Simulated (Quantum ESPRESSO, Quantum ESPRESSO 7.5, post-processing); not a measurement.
**LiZnCl3 (cubic perovskite type): gap and tunnelling decay against the lattice constant**

Wanted: energy, gap and decay constants of LiZnCl3 (cubic perovskite type) over a range of lattice constants.

Program: Quantum ESPRESSO 7.5. Level of theory: plane-wave DFT, PBE, GBRV ultrasoft pseudopotentials. Results are calculated unless marked as measured.

Most raw output is cut from this account.

The structure was built from a prototype and need not be the compound's stable phase.

### 1. Starting point

It takes space group Pm-3m (No. 221, cubic). The conventional cell has a = 4.573 Å, b = 4.573 Å, c = 4.573 Å, α = 90.00°, β = 90.00°, γ = 90.00°. Nearest to Li lie 12 Cl at 3.23 Å. Cl has 2 Zn at 2.29 Å nearest. Nearest to Zn lie 6 Cl at 2.29 Å. Farther neighbours and most contacts between anions are not listed.

### 2. Ground state, a = 4.573 Å

pwcond needs a cell whose third axis lies along the current and stands perpendicular to the other two.

File a0.scf.in:

```
&control
  prefix = 'a0.scf'
  outdir = './out'
  pseudo_dir = './pseudo'
  calculation = 'scf'
  tprnfor = .true.
/
&system
  ibrav = 0
  nat = 5
  ntyp = 3
  ecutwfc = 40
  ecutrho = 200
  occupations = 'fixed'
  nbnd = 26
/
&electrons
  conv_thr = 1e-09
  mixing_beta = 0.6
  electron_maxstep = 120
/
ATOMIC_SPECIES
  Li  6.9400  li_pbe_v1.4.uspp.F.UPF
  Cl  35.4500  cl_pbe_v1.4.uspp.F.UPF
  Zn  65.3800  zn_pbe_v1.uspp.F.UPF
CELL_PARAMETERS angstrom
  4.57300000000000 0.00000000000000 0.00000000000000
  0.00000000000000 4.57300000000000 0.00000000000000
  0.00000000000000 0.00000000000000 4.57300000000000
ATOMIC_POSITIONS crystal
  Li  0.000000000000 0.000000000000 0.000000000000
  Cl  0.500000000000 0.500000000000 0.000000000000
  Zn  0.500000000000 0.500000000000 0.500000000000
  Cl  0.500000000000 0.000000000000 0.500000000000
  Cl  0.000000000000 0.500000000000 0.500000000000
K_POINTS automatic
  6 6 6 0 0 0
```

The run is started by

```console
$ OMP_NUM_THREADS=1 mpirun -n 4 pw.x -nk 4 -in a0.scf.in > a0.scf.out
```

The job ended after 6 s (4 MPI ranks of Intel Xeon 6975P-C (Granite Rapids), shared host; peak memory 0.39 GiB; 23 s of CPU time).

Numbers from this step:

```
free energy                          : -7840.3636 eV
valence top, on the run's zero       : 4.584 eV
conduction bottom, on the run's zero : 6.351 eV
gap by band count                    : 1.768 eV
```

### 3. Complex band structure, a = 4.573 Å

ikind = 0 solves one period of the crystal for all kz, real and complex, at each energy and k across. ewind and epsproj trim the two-dimensional plane-wave basis; nz1 sets the subslabs.

File a0.cbs.in:

```
&inputcond
  outdir = './out'
  prefixl = 'a0.scf'
  band_file = 'a0.cbs'
  ikind = 0
  ewind = 4.0
  epsproj = 1e-05
  nz1 = 7
  energy0 = 7.02
  denergy = -0.27
/
3
  0.00000000 0.00000000 1.00000000
  0.50000000 0.00000000 1.00000000
  0.50000000 0.50000000 1.00000000
31
```

The run is started by

```console
$ OMP_NUM_THREADS=1 mpirun -n 4 pwcond.x -in a0.cbs.in > a0.cbs.out
```

Wall time 1.8 min (4 MPI ranks); peak memory 0.37 GiB; 7.1 min of CPU time.

Read from the output:

```
peak of the smallest κ at (1/2, 0)   : 0.474 Å⁻¹
peak of the smallest κ at (1/2, 1/2) : 0.335 Å⁻¹
```

K across = (0, 0) in the cell's reciprocal vectors; values within 0.0025 1/Å of each other count once, columns are sorted by size at each energy, a dash where no further value was kept. Table of Im kz of the slowest decaying states by energy, zero at the highest filled level of the SCF mesh:

```csv
energy (eV),decay 1 (Å⁻¹),decay 2 (Å⁻¹),decay 3 (Å⁻¹)
-1.08,0.092,0.201,0.388
-0.81,0.182,0.36,0.457
-0.54,0.226,0.439,0.503
-0.27,0.252,0.494,0.535
0.00,0.264,0.526,0.535
0.27,0.267,0.506,0.567
0.54,0.26,0.488,0.59
0.81,0.243,0.47,0.6
1.08,0.216,0.454,0.606
1.35,0.175,0.438,0.61
1.62,0.107,0.422,0.612
1.89,0.404,0.611,0.667
2.16,0.385,0.609,0.674
2.43,0.363,0.606,0.678
2.70,0.337,0.6,0.681
3.24,0.268,0.586,0.682
3.51,0.22,0.576,0.681
3.78,0.148,0.565,0.678
4.05,0.553,0.673,0.846
4.32,0.539,0.667,0.825
4.59,0.524,0.66,0.802
4.86,0.508,0.651,0.777
5.13,0.061,0.489,0.641
5.40,0.08,0.469,0.63
5.67,0.075,0.446,0.617
5.94,0.022,0.422,0.602
6.21,0.082,0.394,0.586
6.48,0.133,0.363,0.557
6.75,0.158,0.327,0.499
7.02,0.171,0.285,0.429
```

K across = (1/2, 0) in the cell's reciprocal vectors; values within 0.0025 1/Å of each other count once, columns are sorted by size at each energy, a dash where no further value was kept. The Im kz of the slowest decaying states by energy, zero at the highest filled level of the SCF mesh:

```csv
energy (eV),decay 1 (Å⁻¹),decay 2 (Å⁻¹),decay 3 (Å⁻¹)
-1.08,0.241,0.313,0.721
-0.81,0.366,0.386,0.762
-0.27,0.149,0.456,0.499
0.00,0.052,0.265,0.477
0.54,0.242,0.387,0.5
0.81,0.289,0.428,0.506
1.35,0.362,0.487,0.509
1.62,0.392,0.507,0.675
1.89,0.421,0.502,0.527
2.43,0.474,0.485,0.553
2.70,0.473,0.5,0.561
3.24,0.44,0.556,0.57
3.51,0.418,0.572,0.586
4.05,0.355,0.57,0.62
4.32,0.308,0.566,0.575
4.59,0.239,0.503,0.556
5.13,0.377,0.477,0.481
5.40,0.316,0.415,0.429
5.94,0.085,0.144,0.3
6.21,0.198,0.411,0.601
6.75,0.248,0.377,0.559
7.02,0.186,0.359,0.535
```

K across = (1/2, 1/2) in the cell's reciprocal vectors; values within 0.0025 1/Å of each other count once, columns are sorted by size at each energy, a dash where no further value was kept. The Im kz of the slowest decaying states by energy, zero at the highest filled level of the SCF mesh:

```csv
energy (eV),decay 1 (Å⁻¹),decay 2 (Å⁻¹),decay 3 (Å⁻¹)
-1.08,0.811,0.969,1.14
-0.81,0.805,0.961,1.02
-0.54,0.789,0.796,0.952
-0.27,0.129,0.672,0.785
0.00,0.008,0.244,0.771
0.27,0.128,0.312,0.755
0.54,0.177,0.361,0.737
0.81,0.212,0.398,0.716
1.08,0.239,0.428,0.694
1.35,0.262,0.451,0.669
1.62,0.28,0.47,0.642
1.89,0.295,0.484,0.612
2.16,0.307,0.495,0.579
2.43,0.317,0.502,0.543
2.70,0.325,0.503,0.506
3.24,0.333,0.406,0.505
3.51,0.335,0.344,0.501
3.78,0.266,0.334,0.494
4.05,0.147,0.331,0.483
4.32,0.325,0.47,0.639
4.59,0.317,0.453,0.612
4.86,0.306,0.432,0.583
5.13,0.291,0.407,0.552
5.40,0.271,0.376,0.518
5.67,0.246,0.338,0.48
5.94,0.211,0.288,0.439
6.21,0.161,0.218,0.391
6.48,0.061,0.084,0.335
6.75,0.265,0.736,0.902
7.02,0.163,0.67,0.88
```

### 4. Ground state, a = 4.719 Å

a1.scf.in is the input of step 2 with these lines changed:

```diff
@@ -1,3 +1,3 @@
 &control
-  prefix = 'a0.scf'
+  prefix = 'a1.scf'
   outdir = './out'
@@ -26,5 +26,5 @@
 CELL_PARAMETERS angstrom
-  4.57300000000000 0.00000000000000 0.00000000000000
-  0.00000000000000 4.57300000000000 0.00000000000000
-  0.00000000000000 0.00000000000000 4.57300000000000
+  4.71900000000000 0.00000000000000 0.00000000000000
+  0.00000000000000 4.71900000000000 0.00000000000000
+  0.00000000000000 0.00000000000000 4.71900000000000
 ATOMIC_POSITIONS crystal
```

The run is started by

```console
$ OMP_NUM_THREADS=1 mpirun -n 4 pw.x -nk 4 -in a1.scf.in > a1.scf.out
```

Run time: 6.2 s. Hardware: 4 MPI ranks; peak memory 0.42 GiB.

This step gave:

- free energy: -7840.8537 eV
- valence top, on the run's zero: 3.335 eV
- conduction bottom, on the run's zero: 5.120 eV
- gap by band count: 1.784 eV

### 5. Complex band structure, a = 4.719 Å

a1.cbs.in is the input of step 3 with these lines changed:

```diff
@@ -2,4 +2,4 @@
   outdir = './out'
-  prefixl = 'a0.scf'
-  band_file = 'a0.cbs'
+  prefixl = 'a1.scf'
+  band_file = 'a1.cbs'
   ikind = 0
```

The run is started by

```console
$ OMP_NUM_THREADS=1 mpirun -n 4 pwcond.x -in a1.cbs.in > a1.cbs.out
```

It took 2 min on 4 MPI ranks; peak memory 0.38 GiB.

Numbers from this step:

| Property | Result |
| --- | --- |
| peak of the smallest κ at the zone centre | 0.238 Å⁻¹ |
| energy of the peak at the zone centre | 0.27 eV |
| peak of the smallest κ at (1/2, 0) | 0.51 Å⁻¹ |
| peak of the smallest κ at (1/2, 1/2) | 0.357 Å⁻¹ |

K across = (0, 0) in the cell's reciprocal vectors; values within 0.0025 1/Å of each other count once, columns are sorted by size at each energy, a dash where no further value was kept. The Im kz of the slowest decaying states by energy, zero at the highest filled level of the SCF mesh:

```csv
energy (eV),decay 1 (Å⁻¹),decay 2 (Å⁻¹),decay 3 (Å⁻¹)
-1.08,0.173,0.322,0.637
-0.81,0.067,0.16,0.371
-0.54,0.166,0.354,0.457
-0.27,0.209,0.44,0.511
0.00,0.23,0.499,0.547
0.27,0.238,0.532,0.543
0.54,0.236,0.516,0.577
0.81,0.223,0.5,0.605
1.08,0.201,0.485,0.616
1.35,0.165,0.469,0.623
1.62,0.105,0.452,0.627
1.89,0.433,0.629,0.675
2.16,0.413,0.629,0.685
2.43,0.389,0.627,0.692
2.70,0.362,0.623,0.698
2.97,0.33,0.618,0.702
3.24,0.29,0.611,0.705
3.51,0.24,0.602,0.706
3.78,0.167,0.593,0.705
4.05,0.582,0.703,0.867
4.32,0.569,0.7,0.847
4.59,0.555,0.695,0.825
4.86,0.54,0.689,0.801
5.13,0.065,0.523,0.682
5.40,0.088,0.504,0.674
5.67,0.092,0.484,0.664
5.94,0.014,0.095,0.461
6.21,0.132,0.436,0.636
6.48,0.157,0.409,0.59
6.75,0.17,0.378,0.536
7.02,0.175,0.342,0.472
```

### 6. Ground state, a = 4.865 Å

a2.scf.in is the input of step 4 with these lines changed:

```diff
@@ -1,3 +1,3 @@
 &control
-  prefix = 'a1.scf'
+  prefix = 'a2.scf'
   outdir = './out'
@@ -26,5 +26,5 @@
 CELL_PARAMETERS angstrom
-  4.71900000000000 0.00000000000000 0.00000000000000
-  0.00000000000000 4.71900000000000 0.00000000000000
-  0.00000000000000 0.00000000000000 4.71900000000000
+  4.86500000000000 0.00000000000000 0.00000000000000
+  0.00000000000000 4.86500000000000 0.00000000000000
+  0.00000000000000 0.00000000000000 4.86500000000000
 ATOMIC_POSITIONS crystal
```

The run is started by

```console
$ OMP_NUM_THREADS=1 mpirun -n 4 pw.x -nk 4 -in a2.scf.in > a2.scf.out
```

Run time: 7.2 s. Hardware: 4 MPI ranks; peak memory 0.43 GiB; 28 s of CPU time.

This step gave:

| Property | Result |
| --- | --- |
| free energy | -7841.0250 eV |
| valence top, on the run's zero | 2.273 eV |
| conduction bottom, on the run's zero | 3.946 eV |
| gap by band count | 1.674 eV |

The run needed 10 iterations to bring the estimated error under 1e-09 Ry.

### 7. Complex band structure, a = 4.865 Å

a2.cbs.in is the input of step 5 with these lines changed:

```diff
@@ -2,4 +2,4 @@
   outdir = './out'
-  prefixl = 'a1.scf'
-  band_file = 'a1.cbs'
+  prefixl = 'a2.scf'
+  band_file = 'a2.cbs'
   ikind = 0
```

The run is started by

```console
$ OMP_NUM_THREADS=1 mpirun -n 4 pwcond.x -in a2.cbs.in > a2.cbs.out
```

Elapsed: 2.2 min, on 4 MPI ranks; peak memory 0.39 GiB.

This step gave:

| Quantity | Value |
| --- | --- |
| peak of the smallest κ at the zone centre | 0.211 Å⁻¹ |
| peak of the smallest κ at (1/2, 0) | 0.534 Å⁻¹ |
| peak of the smallest κ at (1/2, 1/2) | 0.384 Å⁻¹ |

K across = (0, 0) in the cell's reciprocal vectors; values within 0.0025 1/Å of each other count once, columns are sorted by size at each energy, a dash where no further value was kept. Table of Im kz of the slowest decaying states by energy, zero at the highest filled level of the SCF mesh:

```csv
energy (eV),decay 1 (Å⁻¹),decay 2 (Å⁻¹),decay 3 (Å⁻¹)
-1.08,0.114,0.63,0.77
-0.81,0.126,0.171,0.432
-0.27,0.163,0.374,0.473
0.00,0.197,0.458,0.528
0.54,0.21,0.534,0.56
0.81,0.199,0.521,0.595
1.35,0.136,0.493,0.634
1.62,0.058,0.478,0.64
1.89,0.46,0.644,0.682
2.43,0.417,0.644,0.706
2.70,0.39,0.642,0.714
3.24,0.32,0.632,0.725
3.51,0.271,0.624,0.729
4.05,0.08,0.605,0.731
4.32,0.593,0.73,0.863
4.59,0.58,0.728,0.842
5.13,0.108,0.55,0.721
5.40,0.126,0.532,0.715
5.94,0.149,0.492,0.695
6.21,0.164,0.468,0.655
6.75,0.179,0.414,0.557
7.02,0.178,0.381,0.495
```

K across = (1/2, 0) in the cell's reciprocal vectors; values within 0.0025 1/Å of each other count once, columns are sorted by size at each energy, a dash where no further value was kept. Table of Im kz of the slowest decaying states by energy, zero at the highest filled level of the SCF mesh:

```csv
energy (eV),decay 1 (Å⁻¹),decay 2 (Å⁻¹),decay 3 (Å⁻¹)
-1.08,0.02,0.232,0.259
-0.81,0.198,0.619,0.859
-0.54,0.228,0.297,0.721
-0.27,0.375,0.398,0.775
0.00,0.059,0.069,0.449
0.27,0.206,0.257,0.482
0.54,0.277,0.346,0.505
0.81,0.33,0.408,0.52
1.08,0.375,0.455,0.53
1.35,0.415,0.492,0.536
1.62,0.454,0.521,0.538
1.89,0.493,0.537,0.544
2.16,0.534,0.562,0.71
2.43,0.528,0.575,0.579
2.70,0.52,0.585,0.629
3.24,0.497,0.595,0.662
3.51,0.482,0.563,0.596
3.78,0.464,0.469,0.594
4.05,0.375,0.444,0.589
4.32,0.271,0.419,0.582
4.59,0.12,0.391,0.572
4.86,0.358,0.56,0.564
5.13,0.318,0.514,0.546
5.40,0.267,0.45,0.529
5.67,0.197,0.357,0.509
5.94,0.05,0.167,0.465
6.21,0.409,0.486,0.689
6.48,0.262,0.339,0.444
6.75,0.021,0.241,0.33
7.02,0.054,0.288,0.303
```

K across = (1/2, 1/2) in the cell's reciprocal vectors; values within 0.0025 1/Å of each other count once, columns are sorted by size at each energy, a dash where no further value was kept. Im kz of the slowest decaying states against energy, zero at the highest filled level of the SCF mesh:

```csv
energy (eV),decay 1 (Å⁻¹),decay 2 (Å⁻¹),decay 3 (Å⁻¹)
-1.08,0.78,0.998,1.27
-0.81,0.793,0.99,1.19
-0.27,0.798,0.898,0.935
0.00,0.021,0.037,0.109
0.54,0.198,0.322,0.776
0.81,0.236,0.381,0.763
1.35,0.291,0.458,0.729
1.62,0.312,0.484,0.709
1.89,0.329,0.503,0.686
2.43,0.355,0.529,0.633
2.70,0.365,0.536,0.602
3.24,0.378,0.53,0.539
3.51,0.382,0.487,0.535
4.05,0.38,0.384,0.519
4.32,0.309,0.383,0.506
4.59,0.211,0.378,0.49
5.13,0.361,0.444,0.591
5.40,0.347,0.413,0.559
5.94,0.3,0.326,0.485
6.21,0.256,0.259,0.442
6.75,0.059,0.069,0.329
7.02,0.245,0.273,0.928
```

### 8. Ground state, a = 5.011 Å

a3.scf.in is the input of step 6 with these lines changed:

```diff
@@ -1,3 +1,3 @@
 &control
-  prefix = 'a2.scf'
+  prefix = 'a3.scf'
   outdir = './out'
@@ -26,5 +26,5 @@
 CELL_PARAMETERS angstrom
-  4.86500000000000 0.00000000000000 0.00000000000000
-  0.00000000000000 4.86500000000000 0.00000000000000
-  0.00000000000000 0.00000000000000 4.86500000000000
+  5.01100000000000 0.00000000000000 0.00000000000000
+  0.00000000000000 5.01100000000000 0.00000000000000
+  0.00000000000000 0.00000000000000 5.01100000000000
 ATOMIC_POSITIONS crystal
```

The run is started by

```console
$ OMP_NUM_THREADS=1 mpirun -n 4 pw.x -nk 4 -in a3.scf.in > a3.scf.out
```

It took 7.2 s on 4 MPI ranks; peak memory 0.45 GiB.

Read from the output:

| Item | Value |
| --- | --- |
| free energy | -7840.9637 eV |
| valence top, on the run's zero | 1.484 eV |
| conduction bottom, on the run's zero | 2.865 eV |
| gap by band count | 1.381 eV |

### 9. Complex bands with pwcond.x, a = 5.011 Å

a3.cbs.in is the input of step 7 with these lines changed:

```diff
@@ -2,4 +2,4 @@
   outdir = './out'
-  prefixl = 'a2.scf'
-  band_file = 'a2.cbs'
+  prefixl = 'a3.scf'
+  band_file = 'a3.cbs'
   ikind = 0
```

The run is started by

```console
$ OMP_NUM_THREADS=1 mpirun -n 4 pwcond.x -in a3.cbs.in > a3.cbs.out
```

Run time: 2.6 min. Hardware: 4 MPI ranks; peak memory 0.41 GiB; 10 min of CPU time.

This step gave:

| Item | Value |
| --- | --- |
| peak of the smallest κ at the zone centre | 0.187 Å⁻¹ |
| peak of the smallest κ at (1/2, 0) | 0.548 Å⁻¹ |
| peak of the smallest κ at (1/2, 1/2) | 0.421 Å⁻¹ |

K across = (0, 0) in the cell's reciprocal vectors; values within 0.0025 1/Å of each other count once, columns are sorted by size at each energy, a dash where no further value was kept. Table of Im kz of the slowest decaying states by energy, zero at the highest filled level of the SCF mesh:

```csv
energy (eV),decay 1 (Å⁻¹),decay 2 (Å⁻¹),decay 3 (Å⁻¹)
-1.08,0.163,0.361,0.6
-0.81,0.587,0.65,1.66
-0.27,0.142,0.352,0.461
0.00,0.176,0.45,0.528
0.54,0.181,0.539,0.564
0.81,0.162,0.529,0.602
1.35,0.042,0.506,0.648
1.62,0.491,0.655,0.679
1.89,0.474,0.659,0.697
2.43,0.431,0.659,0.724
2.70,0.403,0.657,0.734
3.24,0.329,0.646,0.748
3.51,0.276,0.639,0.753
4.05,0.056,0.619,0.759
4.32,0.075,0.608,0.76
4.59,0.117,0.594,0.761
5.13,0.158,0.563,0.759
5.40,0.168,0.546,0.757
5.94,0.182,0.505,0.689
6.21,0.186,0.481,0.647
6.75,0.181,0.427,0.54
7.02,0.173,0.394,0.471
```

### 10. Self-consistent run, a = 5.157 Å

a4.scf.in is the input of step 8 with these lines changed:

```diff
@@ -1,3 +1,3 @@
 &control
-  prefix = 'a3.scf'
+  prefix = 'a4.scf'
   outdir = './out'
@@ -26,5 +26,5 @@
 CELL_PARAMETERS angstrom
-  5.01100000000000 0.00000000000000 0.00000000000000
-  0.00000000000000 5.01100000000000 0.00000000000000
-  0.00000000000000 0.00000000000000 5.01100000000000
+  5.15700000000000 0.00000000000000 0.00000000000000
+  0.00000000000000 5.15700000000000 0.00000000000000
+  0.00000000000000 0.00000000000000 5.15700000000000
 ATOMIC_POSITIONS crystal
```

The run is started by

```console
$ OMP_NUM_THREADS=1 mpirun -n 4 pw.x -nk 4 -in a4.scf.in > a4.scf.out
```

Wall time 8.1 s (4 MPI ranks); peak memory 0.47 GiB.

This step gave:

```
free energy                          : -7840.7352 eV
valence top, on the run's zero       : 0.7958 eV
conduction bottom, on the run's zero : 1.889 eV
gap by band count                    : 1.093 eV
```

### 11. Complex band structure, a = 5.157 Å

a4.cbs.in is the input of step 9 with these lines changed:

```diff
@@ -2,4 +2,4 @@
   outdir = './out'
-  prefixl = 'a3.scf'
-  band_file = 'a3.cbs'
+  prefixl = 'a4.scf'
+  band_file = 'a4.cbs'
   ikind = 0
```

The run is started by

```console
$ OMP_NUM_THREADS=1 mpirun -n 4 pwcond.x -in a4.cbs.in > a4.cbs.out
```

The job ended after 2.7 min (4 MPI ranks; peak memory 0.42 GiB; 11 min of CPU time).

Read from the output:

```
peak of the smallest κ at the zone centre : 0.162 Å⁻¹
peak of the smallest κ at (1/2, 0)        : 0.555 Å⁻¹
peak of the smallest κ at (1/2, 1/2)      : 0.473 Å⁻¹
```

K across = (0, 0) in the cell's reciprocal vectors; values within 0.0025 1/Å of each other count once, columns are sorted by size at each energy, a dash where no further value was kept. Im kz of the slowest decaying states against energy, zero at the highest filled level of the SCF mesh:

```csv
energy (eV),decay 1 (Å⁻¹),decay 2 (Å⁻¹),decay 3 (Å⁻¹)
-1.08,0.264,0.472,0.565
-0.81,0.211,0.56,0.752
-0.54,0.239,0.247,0.557
-0.27,0.121,0.329,0.445
0.00,0.156,0.443,0.528
0.27,0.162,0.515,0.548
0.54,0.149,0.543,0.569
0.81,0.116,0.536,0.61
1.08,0.027,0.528,0.644
1.35,0.517,0.661,0.671
1.62,0.503,0.668,0.694
1.89,0.486,0.672,0.713
2.16,0.466,0.674,0.73
2.43,0.443,0.673,0.743
2.70,0.414,0.67,0.755
3.24,0.337,0.659,0.773
3.51,0.283,0.652,0.78
3.78,0.066,0.206,0.642
4.05,0.037,0.118,0.632
4.32,0.148,0.62,0.795
4.59,0.168,0.606,0.799
4.86,0.181,0.591,0.803
5.13,0.19,0.575,0.789
5.40,0.195,0.557,0.756
5.67,0.025,0.197,0.537
5.94,0.197,0.515,0.68
6.21,0.193,0.491,0.634
6.48,0.186,0.465,0.58
6.75,0.175,0.436,0.517
7.02,0.16,0.403,0.44
```

### 12. The series side by side

Energy, gap and decay by lattice constant:

```csv
a (Å),energy over the lowest (eV a cell),gap on the mesh (eV),slowest κ at mid-gap (1/Å),at k across,peak of κ at the zone centre (1/Å)
4.573,0.661,1.77,0.219,"(1/2, 1/2)",-
4.719,0.171,1.78,0.216,the zone centre,0.238
4.865,0.000,1.67,0.197,the zone centre,0.211
5.011,0.061,1.38,0.170,the zone centre,0.187
5.157,0.290,1.09,0.148,the zone centre,0.162
```

### 13. The arithmetic

Through 10 Å of barrier T ∝ exp(−2κd) is exp(−20 × 0.219) = 0.013 at a = 4.573 Å and exp(−20 × 0.148) = 0.052 at 5.157 Å, interfaces aside.

### 14. Summary of results

| Item | Value |
| --- | --- |
| lattice constant of least energy | 4.893 Å |
| at a = 4.573 Å: gap, slowest decay at mid-gap | 1.77 eV, 0.219 1/Å |
| at a = 4.719 Å: gap, slowest decay at mid-gap | 1.78 eV, 0.216 1/Å |
| at a = 4.865 Å: gap, slowest decay at mid-gap | 1.67 eV, 0.197 1/Å |
| at a = 5.011 Å: gap, slowest decay at mid-gap | 1.38 eV, 0.170 1/Å |
| at a = 5.157 Å: gap, slowest decay at mid-gap | 1.09 eV, 0.148 1/Å |

**Reading.** At a = 4.865 Å, the point nearest the energy minimum, the gap is 1.67 eV and the slowest state decays with κ = 0.197 1/Å at mid-gap (PBE, GBRV ultrasoft). A third-order Birch-Murnaghan fit puts the least energy at a = 4.893 Å. As the lattice grows from 4.57 to 5.16 Å the gap changes direction (1.77 to 1.09 eV) and the slowest decay at mid-gap falls (0.219 to 0.148 1/Å). The slowest decay moves between points: (1/2, 1/2) at 4.57 Å, the zone centre at 4.72 Å, the zone centre at 4.87 Å, the zone centre at 5.01 Å and the zone centre at 5.16 Å. In a two-band model κ at mid-gap is 0.5123 √(m* E_g/4) with m* in electron masses; the values here ask for m* of 0.31 to 0.41, while κ/E_g runs from 0.117 to 0.136 1/(Å eV). κ at mid-gap is interpolated between grid points. Where the gap is indirect this mass is a fitting number, not a band mass. The cubic structure is imposed; its stability was not tested, and many such compounds tilt or take other structures. Only three points across the current were solved, and the gap is that of the SCF mesh. A semilocal gap is too small, and so are decay constants deep inside it.

[Logs are printed without paths, hosts, clocks, repeated set-up lines and the standing remarks that a program may print on its own settings, such as how far it seeks lower states.]

[Hosts, paths, dates, database ids (printed as entryN), source tags and the programs' standing remarks are cut or masked in the printed files.]

[Maps of the electrostatic potential energy from the unnamed code leave out the sawtooth potential of an applied field or a dipole correction, so their vacuum need not be flat; planar profiles and work functions include it.]
